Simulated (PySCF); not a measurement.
Gas-phase reaction: 2 Al + 3 H2 + 6 O = 2 Al(OH)3

Computed with PySCF and rigid-rotor harmonic-oscillator thermochemistry at 1 bar. † marks an energy on the PBE0/def2-TZVP geometry and frequencies; other levels use their own. CCSD(T) freezes the core. Open shells (unrestricted): Al (multiplicity 2), O (multiplicity 3); the rest are closed-shell singlets. Spin-orbit splitting is ignored; it lowers the true energy and changes the entropy of Al, O. Al(OH)3: computed as isolated molecules; such fragments, hydroxides, amides, oligomers or adducts are transient or little studied in the gas. CCSD(T) isn't extrapolated to the basis-set limit.

| level | ΔH°(298 K), kJ |
|---|---|
| BLYP/def2-TZVP† | -4018 |
| CCSD(T)/def2-SVP† | (withheld) |
| M06-2X/def2-TZVP† | (withheld) |
| PBE0/def2-SVP† | (withheld) |
| PBE0/def2-TZVP | -4003 |
| ωB97X-V/def2-TZVP† | -4078 |

Q: Complete the blanks.

A: 
- CCSD(T)/def2-SVP†, ΔH°(298 K), kJ: -3729
- M06-2X/def2-TZVP†, ΔH°(298 K), kJ: -4128
- PBE0/def2-SVP†, ΔH°(298 K), kJ: -3965
